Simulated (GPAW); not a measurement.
Input and output of a self-consistent single point for the (110) slab of Na (cut from a parent of space group no. 229; 2 atoms in the cell) (GPAW).

Level of theory: PBE, GPAW PAW datasets PBE (gpaw-data 1.0.1) (plane waves; GPAW 25.7.0).

The change in words: vacuum of 8 angstrom (first run: 14 Å); pbc: True → (True, True, False); poissonsolver: default → dipolelayer xy. Reference geometry:
```
Na
1.0
    3.70771     0.00000     0.00000
   -4.94362     3.49567     0.00000
    0.00000     0.00000    17.02728
Na
2
Direct
  0.00000   0.50000   0.41110
  0.00000   0.00000   0.58889
```

Reference input (self-consistent single point, DFT PBE, plane waves, GPAW PAW datasets PBE (gpaw-data 1.0.1)): mode = pw; ecut = 850 eV; xc = PBE; kpts = 7 7 1; mesh shift (steps) = 0 0 0; occupations.name = fermi-dirac; occupations.width = 0.1 eV; nbands = -10; convergence.forces = 0.001 eV/Å; symmetry.symmorphic = false; symmetry.tolerance = 0.0005; maxiter = 150. This run's input differs from it in these lines:

```diff
@@ -1,3 +1,2 @@
 from ase import Atoms
-from ase.units import GPa
 from gpaw import GPAW, PW, FermiDirac
@@ -7,6 +6,6 @@
                     [-4.943619, 3.495667, 0.000000],
-                    [0.000000, 0.000000, 17.027281]],
-              scaled_positions=[[1.000000, 0.500000, 0.411105],
-                                [0.000000, 0.000000, 0.588895]],
-              pbc=True)
+                    [0.000000, 0.000000, 11.027280]],
+              scaled_positions=[[0.000000, 0.500000, 0.362737],
+                                [0.000000, 0.000000, 0.637263]],
+              pbc=(True, True, False))
 
@@ -19,2 +18,3 @@
             symmetry={'symmorphic': False, 'tolerance': 0.0005},
+            poissonsolver={'dipolelayer': 'xy'},
             maxiter=150,
@@ -29,4 +29,2 @@
 print(forces.round(5))
-stress = atoms.get_stress()
-print('Stress (GPa, Voigt):', (stress / GPa).round(4))
```

Log, with long lists cut:

```
     iter     time        total  log10-change:
                         energy   eigst   dens  force
iter:   1 --:--:--    -2.321933
iter:   2 --:--:--    -2.318415   -1.60  -1.51
iter:   3 --:--:--    -2.294599   -2.24  -1.55
iter:   4 --:--:--    -2.295944   -3.14  -1.88
iter:   5 --:--:--    -2.295852c  -3.14  -1.92
iter:   6 --:--:--    -2.295182c  -4.41  -2.75
iter:   7 --:--:--    -2.294194c  -4.22  -2.96
iter:   8 --:--:--    -2.294179c  -5.72  -3.30
iter:   9 --:--:--    -2.294182c  -6.66  -3.55
iter:  10 --:--:--    -2.294177c  -6.27  -3.61
iter:  11 --:--:--    -2.294177c  -7.12  -4.64c
iter:  12 --:--:--    -2.294177c  -8.15c -4.73c
iter:  13 --:--:--    -2.294177c  -8.51c -4.76c -3.28c
Converged after 13 iterations.

Dipole moment: (0.000000, -0.000000, 0.000000) |e|*Ang

Energy contributions relative to reference atoms: (reference = -8837.220995)

Kinetic:         +1.360578
Potential:       -1.332880
External:        +0.000000
XC:              -2.240311
Entropy (-ST):   -0.037250
Local:           -0.062939
SIC:             +0.000000
--------------------------
Free energy:     -2.312802
Extrapolated:    -2.294177

Dipole-layer corrected work functions: 2.802362, 2.802362 eV

Showing only first 2 kpts
 Kpt  Band  Eigenvalues  Occupancy
  0     5    -26.21806    2.00000
  0     6     -3.70018    2.00000
  0     7     -2.10902    1.99991
  0     8     -0.54858    0.00762

  1     5    -26.21997    2.00000
  1     6     -3.35712    2.00000
  1     7     -1.76960    1.99740
  1     8     -0.22488    0.00030

Fermi level: -1.10526

No gap
No difference between direct/indirect transitions
Energy (eV): -2.294177

Forces in eV/Ang:
  0 Na    0.00000    0.00000    0.06867
  1 Na    0.00000    0.00000   -0.06867
```

The run converged in 13 iterations. Against the reference run the free energy rises by 9.5 meV/atom and the largest force goes from 0.059 to 0.069 eV/Å. The full log also holds: “site-packages/gpaw/utilities/gpts.py:44: UserWarning: Initial realspace grid (25,42,75) inconsistent with symmetries.”. The full log also holds: “site-packages/gpaw/utilities/gpts.py:71: UserWarning: Using symmetrized grid: (42,42,75).”.

The starting cell has typed, rounded lattice constants, without a prior relaxation at this level. The slab is cut from that crystal, and its faces are unrelaxed. Its lattice was rescaled by up to half a per cent.

Cost on one core of a shared machine: roughly 2 min.
